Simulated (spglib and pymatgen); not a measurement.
This cell was written in a non-standard basis with a shifted origin.

```xyz
8
Lattice="0.0000 0.0000 6.4750 3.2375 3.2375 0.0000 0.0000 6.4750 0.0000" Properties=species:S:1:pos:R:3 pbc="T T T"
Re     2.3847     3.9820     3.0001
Re     2.3847     7.2195     6.2376
Ta     2.3847     3.9820     6.2376
Ta     0.7659     5.6008     4.6188
Ta     2.3847     7.2195     3.0001
Ta     0.7659     2.3633     4.6188
Ta     0.7659     2.3633     1.3813
Ta     0.7659     5.6008     1.3813
```

What is the symmetry of this crystal? Give space group, standard cell and sites.

Cubic, point group m-3m, Pearson symbol cF16; the primitive cell holds 4 atoms. Sites, in one of the equivalent choices of origin:

Space group Fm-3m (No. 225); a = b = c = 6.4750 Å, α = β = γ = 90.00°

```tsv
atom	site	symmetry	x	y	z
Ta	8c	-43m	0.2500	0.2500	0.2500
Ta	4b	m-3m	0.5000	0.5000	0.5000
Re	4a	m-3m	0.0000	0.0000	0.0000
```

The structure is the DFT-relaxed one (GGA, GGA+U or r2SCAN) of Materials Project entry mp-1187203. By spglib and pymatgen, symprec 0.01 Å.
